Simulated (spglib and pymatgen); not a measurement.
Simulated powder pattern, Co Kα, λ = 1.79026 Å (kinematic, ideal powder, no thermal factors, no anomalous dispersion; the 14 strongest lines at most, above 1 %, up to 2θ = 90°):

| 2θ (°) | I/Imax (%) |
|---|---|
| 26.53 | 9.5 |
| 29.79 | 21 |
| 33.77 | 15 |
| 37.03 | 100 |
| 37.29 | 81 |
| 38.45 | 38 |
| 39.51 | 10 |
| 49.18 | 23 |
| 54.64 | 13 |
| 57.72 | 29 |
| 61.87 | 12 |
| 67.08 | 9.8 |
| 74.61 | 19 |
| 75.25 | 11 |

### Question
Which structure gives this pattern?
A. Pr3MgNi14, R3m, hexagonal axes (No. 160), a = b = 4.9855 Å, c = 36.1880 Å, α = β = 90.00°, γ = 120.00°
B. Pr3Ni13B2, P6/mmm (No. 191), a = b = 5.0463 Å, c = 10.9598 Å, α = β = 90.00°, γ = 120.00°
C. Pr3Ni3Bi4, I-43d (No. 220), a = b = c = 9.8803 Å, α = β = γ = 90.00°
D. Pr5NiPb3, P6₃/mcm (No. 193), a = b = 9.4159 Å, c = 6.9653 Å, α = β = 90.00°, γ = 120.00°

### Answer
D, Pr5NiPb3, P6₃/mcm (No. 193), a = b = 9.4159 Å, c = 6.9653 Å, α = β = 90.00°, γ = 120.00°

Other candidates: Pr3Ni3Bi4, DFT-relaxed, Materials Project mp-1209761; Pr3MgNi14, DFT-relaxed, Materials Project mp-1219896; Pr3Ni13B2, DFT-relaxed, Materials Project mp-1188184.

Structure: Materials Project mp-641069, relaxed with DFT. Analysis: spglib and pymatgen, 0.01 Å.
